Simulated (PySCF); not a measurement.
Gas-phase reaction: Zn + C₃H₃ (propargyl) → ZnCH₃ + 2 C

Computed with PySCF and rigid-rotor harmonic-oscillator thermochemistry at 1 bar. † marks an energy on the PBE0/def2-TZVP geometry and frequencies; other levels use their own. MP2 freezes the core. Open shells (unrestricted): C₃H₃ (propargyl) (multiplicity 2), ZnCH₃ (multiplicity 2), C (multiplicity 3, electronic degeneracy 9); the rest are closed-shell singlets. Spin-orbit splitting is ignored; it lowers the true energy and changes the entropy of C. Zn: all electrons, no relativistic terms. ZnCH₃: computed as isolated molecules; such fragments, hydroxides, amides, oligomers or adducts are transient or little studied in the gas. MP2 isn't extrapolated to the basis-set limit; its ΔH°(298 K) is 1111.3 kJ in def2-SVP and 1125.8 kJ in def2-TZVPP. The harmonic model lacks anharmonicity and excited electronic states, which grow with temperature; levels with a mode under 35 cm⁻¹ are left out. Warning, spin contamination: C₃H₃ (propargyl) (HF/def2-TZVP†, MP2/def2-TZVPP†).

| level | ΔE electronic, kJ | ΔH°(298 K), kJ | ΔS°(298 K), J/K | ΔG°(1800 K), kJ |
|---|---|---|---|---|
| BLYP/def2-TZVP† | 1214 | 1200 | 156 | 914 |
| HF/def2-TZVP† | 853 | 839 | 156 | 553 |
| MP2/def2-TZVPP† | 1140 | 1126 | 156 | 839 |
| PBE/def2-SVP | 1257 | 1243 | 155 | 958 |
| PBE0/def2-QZVP† | 1197 | 1183 | 156 | 896 |
| r2SCAN/def2-TZVP† | 1183 | 1169 | 156 | 882 |
| LDA/def2-TZVP† | 1375 | 1362 | 156 | 1075 |
ΔH° is lowest at HF/def2-TZVP† and highest at LDA/def2-TZVP†. No reference value is set beside these.
